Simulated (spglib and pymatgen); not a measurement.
# Er2Ti3Si4: a form to analyse

Space group P4₁2₁2 (No. 92); a = b = 7.011 Å, c = 12.864 Å, α = β = γ = 90.00°

```tsv
atom	site	symmetry	x	y	z
Er	8b	1	0.4994	0.1589	0.0339
Ti	4a	..2	0.1721	0.1721	0.5000
Ti	8b	1	0.3481	0.4921	0.3760
Si	8b	1	0.2958	0.3686	0.1830
Si	8b	1	0.0478	0.2913	0.3141
```

Task: List the spots of the zero-order Laue zone for the beam along [001].

Result: one of each Friedel pair, out to 0.59 1/Å (kinematic intensities, thin crystal, no double diffraction; above 0.5 % of the strongest):

| hkl | g (1/Å) | d (Å) | I (%) |
|---|---|---|---|
| 110 | 0.202 | 4.958 | 7.6 |
| 1 -1 0 | 0.202 | 4.958 | 7.6 |
| 200 | 0.285 | 3.506 | 3.3 |
| 020 | 0.285 | 3.506 | 3.3 |
| 220 | 0.403 | 2.479 | 93 |
| 2 -2 0 | 0.403 | 2.479 | 93 |
| 320 | 0.514 | 1.945 | 2.3 |
| 3 -2 0 | 0.514 | 1.945 | 2.3 |
| 230 | 0.514 | 1.945 | 2.3 |
| 2 -3 0 | 0.514 | 1.945 | 2.3 |
| 400 | 0.571 | 1.753 | 2.8 |
| 040 | 0.571 | 1.753 | 2.8 |
| 410 | 0.588 | 1.700 | 0.6 |
| 4 -1 0 | 0.588 | 1.700 | 0.6 |
| 140 | 0.588 | 1.700 | 0.6 |
| 1 -4 0 | 0.588 | 1.700 | 0.6 |

Structure: Materials Project mp-510085, relaxed with DFT. By spglib and pymatgen, symprec 0.01 Å.
